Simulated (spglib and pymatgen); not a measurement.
A powder of TaSiAs is tetragonal.

Simulated powder pattern, Cu Kα1, λ = 1.54056 Å (kinematic, ideal powder, no thermal factors, no anomalous dispersion; the 18 strongest lines at most, above 1 %, up to 2θ = 90°):

```csv
2θ (°),I/Imax (%)
11.24,12
22.59,40
27.84,88
34.24,13
36.21,70
38.03,20
43.04,100
43.10,63
52.14,39
57.52,14
60.14,22
64.91,21
69.85,49
72.13,7.0
76.86,12
83.31,15
87.84,20
88.04,12
```

### Question
What lattice and cell parameters give these lines?

### Answer
Centring P, a = b = 3.5054 Å, c = 7.8665 Å, α = β = γ = 90.00°. Lines: 11.24° (001), 22.59° (002), 27.84° (101), 34.24° (102), 36.21° (110), 38.03° (111), 43.04° (103), 43.10° (112), 52.14° (200), 57.52° (202), 60.14° (211), 64.91° (105), 69.85° (213), 72.13° (204), 76.86° (220), 83.31° (116), 87.84° (215), 88.04° (310). The structure behind the pattern has space group P4/nmm, origin choice 1 (No. 129); the lines alone need not fix it.

Structure: Materials Project mp-5031, relaxed with DFT. (spglib and pymatgen; tolerance 0.01 Å.)
